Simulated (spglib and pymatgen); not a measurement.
A powder of Zr₄Pd₂N is cubic.

Simulated powder pattern, Cu Kα, λ = 1.54184 Å (kinematic, ideal powder, no thermal factors, no anomalous dispersion; the 18 strongest lines at most, above 1 %, up to 2θ = 90°):

```
2θ (°)  I/Imax (%)
------  ----------
12.20          3.3
31.03          5.3
34.99           30
37.19          100
40.62           24
42.57          5.2
43.21          9.3
50.32          5.6
51.98          5.1
56.24          4.5
62.75           31
64.20          8.1
67.98          4.0
68.44          6.8
75.26           19
79.24          5.0
85.77          3.2
89.66          3.2
```

Question: Assign Miller indices and find the cell.

Answer: Centring F, a = b = c = 12.564 Å, α = β = γ = 90.00°. Lines: 12.20° (111), 31.03° (331), 34.99° (422), 37.19° (511)+(333), 40.62° (440), 42.57° (531), 43.21° (442), 50.32° (444), 51.98° (711)+(551), 56.24° (731)+(553), 62.75° (660)+(822), 64.20° (555)+(751), 67.98° (753)+(911), 68.44° (842), 75.26° (933)+(755), 79.24° (10 2 2)+(666), 85.77° (775)+(11 1 1), 89.66° (882)+(10 4 4). The structure behind the pattern has space group Fd-3m, origin choice 1 (No. 227); the lines alone need not fix it.

Structure: Materials Project mp-1194130, relaxed with DFT. Worked out with spglib and pymatgen to 0.01 Å.
